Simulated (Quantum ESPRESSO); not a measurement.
```yaml
crystal:
  lattice:
    - [4.36116, 0.00000, 0.00000]
    - [-2.18058, 3.77688, 0.00000]
    - [0.00000, 0.00000, 6.60558]
  atoms:
    - { symbol: Ba, position: [0.66667, 0.33333, 0.48997] }
    - { symbol: Ba, position: [0.33333, 0.66667, 0.98997] }
    - { symbol: O, position: [0.66667, 0.33333, 0.88503] }
    - { symbol: O, position: [0.33333, 0.66667, 0.38503] }
```
The geometry is a computed Materials Project entry, not a measured one. It is BaO in P6₃mc; whether this form has been observed was not checked. Stability against distortions was not tested.

A lattice sum over point charges, one formal value an element (Ba +2, O -2), with no Sternheimer factor, costs far less than a self-consistent run. Taken along the main axis of each site's self-consistent tensor, it gives:

```
site             V along that axis, point charges (a.u.)
---------------  ---------------------------------------
Ba (atoms 1, 2)                                    0.004
O (atoms 3, 4)                                    -0.004
```

Problem. How do the values of PBE PAW (JTH datasets; density from pw.x of a modified build of Quantum ESPRESSO, gradients reconstructed from it by a script) compare?

Solution. 
```
site  Vzz, PAW (a.u.)  PAW over point charges
----  ---------------  ----------------------
Ba              0.382                      97
O               0.046                     -12
```
Along that axis the sign differs on O.  Cores are frozen. Against all-electron runs on small test molecules, this scheme's |Vzz| missed by −2 to +6 % on O. Ba had no test against all-electron runs. Spin–orbit coupling is left out, a limit on Ba.
